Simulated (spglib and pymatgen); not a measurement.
```cif
data_Os4Sm12
_chemical_formula_sum 'Sm12 Os4'
_space_group_name_H-M_alt 'Pnma'
_space_group_IT_number 62
_space_group_name_Hall '-P 2ac 2n'
_cell_length_a 7.43364
_cell_length_b 9.35095
_cell_length_c 6.51080
_cell_angle_alpha 90.000
_cell_angle_beta 90.000
_cell_angle_gamma 90.000
loop_
_atom_site_label
_atom_site_type_symbol
_atom_site_symmetry_multiplicity
_atom_site_Wyckoff_symbol
_atom_site_fract_x
_atom_site_fract_y
_atom_site_fract_z
_atom_site_occupancy
Sm1 Sm 8 d 0.17320 0.06552 0.17188 1
Sm2 Sm 4 c 0.04475 0.25000 0.63352 1
Os1 Os 4 c 0.38739 0.25000 0.46150 1
```

Question: What layers does a cut along (100) meet, and what is the surface unit cell?

Answer: Surface mesh 6.511 Å × 9.351 Å, angle 90.0°, area 60.88 Å². The stacking repeats (up to a lateral shift) every 7.434 Å. Layers (atoms within 0.1 Å grouped), per mesh:

| layer | height (Å) | atoms | gap to next (Å) |
|---|---|---|---|
| 1 | 0.00 | Sm2 | 0.45 |
| 2 | 0.45 | Os | 0.50 |
| 3 | 0.95 | Sm | 0.67 |
| 4 | 1.62 | Sm | 0.50 |
| 5 | 2.12 | Os | 0.45 |
| 6 | 2.58 | Sm2 | 1.14 |
| 7 | 3.72 | Sm2 | 0.45 |
| 8 | 4.17 | Os | 0.50 |
| 9 | 4.67 | Sm | 0.67 |
| 10 | 5.34 | Sm | 0.50 |
| 11 | 5.84 | Os | 0.45 |
| 12 | 6.29 | Sm2 | 1.14 |

Structure: Materials Project mp-1190029, relaxed with DFT. Analysis: spglib and pymatgen, 0.01 Å.
